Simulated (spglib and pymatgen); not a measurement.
Here is the system:

```
BiPbIO2
1.0
   -2.03673     2.03673     6.94164
    2.03673    -2.03673     6.94164
    2.03673     2.03673    -6.94164
Bi Pb I O
1 1 1 2
Direct
  0.33422   0.33422   0.00000
  0.65957   0.65957   0.00000
  0.99335   0.99335   0.00000
  0.75643   0.25643   0.50000
  0.25643   0.75643   0.50000
```

Problem. What is the symmetry of this crystal? Give space group, standard cell and sites.

Solution. Tetragonal, point group 4mm, Pearson symbol tI10; the primitive cell holds 5 atoms. Sites, in one of the equivalent choices of origin:

Space group I4mm (No. 107); a = b = 4.073 Å, c = 13.883 Å, α = β = γ = 90.00°

```csv
atom,site,symmetry,x,y,z
Bi,2a,4mm,0.0000,0.0000,0.3342
Pb,2a,4mm,0.0000,0.0000,0.6596
I,2a,4mm,0.0000,0.0000,0.9933
O,4b,2mm.,0.0000,0.5000,0.2564
```

Coordinates from mp-1227389 of the Materials Project (computed, not measured). By spglib and pymatgen, symprec 0.01 Å.
